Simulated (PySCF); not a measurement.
Gas-phase reaction: 2 Se(CH₃)₂ → CSe₂ + 4 H₂ + C₃H₄ (allene)

Computed with PySCF and rigid-rotor harmonic-oscillator thermochemistry at 1 bar. † marks an energy on the PBE0/def2-TZVP geometry and frequencies; other levels use their own. MP2 and CCSD(T) freeze the core. 6-31G* has spherical d functions here. All species are closed-shell singlets. B3LYP is the form with VWN-RPA correlation. Se: all electrons, no relativistic terms. MP2 isn't extrapolated to the basis-set limit; its ΔH°(298 K) is 398.9 kJ in def2-SVP and 415.2 kJ in def2-TZVPP. CCSD(T) isn't extrapolated to the basis-set limit; its ΔH°(298 K) is 408.7 kJ in def2-SVP and 432.1 kJ in def2-TZVPP. The harmonic model lacks anharmonicity and excited electronic states, which grow with temperature; levels with a mode under 35 cm⁻¹ are left out. Internal rotation in Se(CH₃)₂ is treated as a harmonic vibration of one conformer, which makes the entropy rough.

```
level                ΔE electronic, kJ  ΔH°(298 K), kJ  ΔS°(298 K), J/K  ΔG°(600 K), kJ
-------------------  -----------------  --------------  ---------------  --------------
B3LYP/6-31G*                       510             409              424             147
CCSD(T)/def2-TZVPP†                532             432              426             169
MP2/def2-TZVPP†                    515             415              426             152
PBE0/def2-QZVP†                    573             474              426             211
r2SCAN/def2-TZVP†                  510             410              426             147
```
ΔH° is lowest at B3LYP/6-31G* and highest at PBE0/def2-QZVP†. No reference value is set beside these.
